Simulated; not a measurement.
A self-consistent single point of CaB6 (P4mm, 7 atoms in the cell) with the unnamed code.

Method of the run: PBE (plane waves, PAW; the unnamed code).

```
CELL_PARAMETERS angstrom
      4.17075     0.00000     0.00000
      0.00000     4.17075     0.00000
      0.00000     0.00000     4.17075
ATOMIC_POSITIONS crystal
  Ca 0.00000 0.00000 0.01199
  B  0.79800 0.50000 0.50000
  B  0.50000 0.20200 0.50000
  B  0.50000 0.79800 0.50000
  B  0.20200 0.50000 0.50000
  B  0.50000 0.50000 0.79800
  B  0.50000 0.50000 0.20200
```

Reference input (self-consistent single point, DFT, PBE, plane waves, default PAW files): basis.ecutwfc = 420 eV; kpoints.mp_grid.grid = 6 6 6; hamiltonian.xc = pbe; hamiltonian.pseudopotentials = {kind: paw} (the program's default PAW files); scf.occupations.method = fermi_dirac; scf.occupations.width = 0.05 eV. This run's input differs from it in these lines:

Input for the unnamed code:
```diff
@@ -15,3 +15,3 @@
 basis:
-  ecutwfc: 420.0
+  ecutwfc: 210.0
 kpoints:
```

The program printed (abridged):

```
SCF iter   1: F=—  HF=-2752.083086 eV  |F-HF|=—  |Δ(HF+E_count)|=         —  Δρ=1.73e-2  dr2=7.28e-2  ethr=1.77e-3  ⟨swp⟩=7.5  Hψ=5098  notcnv=0  defer=3
all-band conjugate gradients solve this SCF's bands
preconditioner: auto → Resta (q_TF=auto, 2.328 Å⁻¹)
SCF iter   2: F=—  HF=-2752.072339 eV  |F-HF|=—  |Δ(HF+E_count)|=   1.07e-2  Δρ=8.43e-3  dr2=1.50e-2  ethr=2.60e-4  ⟨swp⟩=2.0  Hψ=1894  notcnv=0  defer=66
SCF iter   3: F=—  HF=-2752.074053 eV  |F-HF|=—  |Δ(HF+E_count)|=   1.71e-3  Δρ=9.97e-4  dr2=1.78e-4  ethr=5.36e-5  ⟨swp⟩=2.0  Hψ=1548  notcnv=0  defer=66
SCF iter   4: F=—  HF=-2752.074323 eV  |F-HF|=—  |Δ(HF+E_count)|=   2.70e-4  Δρ=8.31e-5  dr2=4.12e-6  ethr=6.37e-7  ⟨swp⟩=2.0  Hψ=1297  notcnv=0  defer=66
SCF iter   5: F=—  HF=-2752.072537 eV  |F-HF|=—  |Δ(HF+E_count)|=   1.79e-3  Δρ=2.59e-5  dr2=4.27e-7  ethr=1.47e-8  ⟨swp⟩=2.0  Hψ=1217  notcnv=0  defer=66
SCF iter   6: F=-2752.072538 eV  HF=-2752.072538 eV  |F-HF|=2.33e-8  |Δ(HF+E_count)|=   6.48e-7  Δρ=5.99e-6  dr2=4.03e-8  ethr=3.57e-10  ⟨swp⟩=8.8  Hψ=3893  notcnv=0
SCF 1 converged in 6 iterations: F = -2752.072538 eV  dr2 = 4.03e-8
Free energy (F): -2752.072538 eV
Internal energy: -2752.069606 eV  (E = F + TS)
E sigma→0 (E₀):  -2752.071072 eV
Entropy (-TS):   -0.002932 eV (-0.419 meV/atom)
Fermi energy:    8.333157 eV
--- Forces (eV/Å), atoms counted from 1 ---
  atom   1  Ca     0.00000000     0.00000000    -0.00798516
  atom   2  B      0.17031484     0.00000000     0.00957397
  atom   3  B      0.00000000    -0.17031484     0.00957397
  atom   4  B      0.00000000     0.17031484     0.00957397
  atom   5  B     -0.17031484     0.00000000     0.00957397
  atom   6  B      0.00000000     0.00000000     0.16044520
  atom   7  B     -0.00000000     0.00000000    -0.19075150
--- Stress (GPa, compression-positive) ---
        0.076256       0.000000       0.000000
        0.000000       0.076256       0.000000
        0.000000       0.000000       0.118138
  P = ⅓ Tr σ = 0.0902 GPa (0.902 kbar)
  The stress holds the Pulay correction. Without it, at fixed plane waves, as pw.x and ABINIT print it: P = -25.9887 GPa
```

The run converged in 6 iterations. Against the reference run the free energy rises by 447 meV/atom, the pressure goes from -2.44 to 0.09 GPa and the largest force goes from 0.059 to 0.191 eV/Å.

The starting cell has typed, rounded lattice constants, without a prior relaxation at this level. Its lattice was rescaled by up to half a per cent. One atom was moved a little off its site on purpose. The unnamed code's pressure includes its estimate of the finite-basis (Pulay) stress. Without the estimate this run gives -25.99 GPa. The cutoff lies below the one recommended for these files.
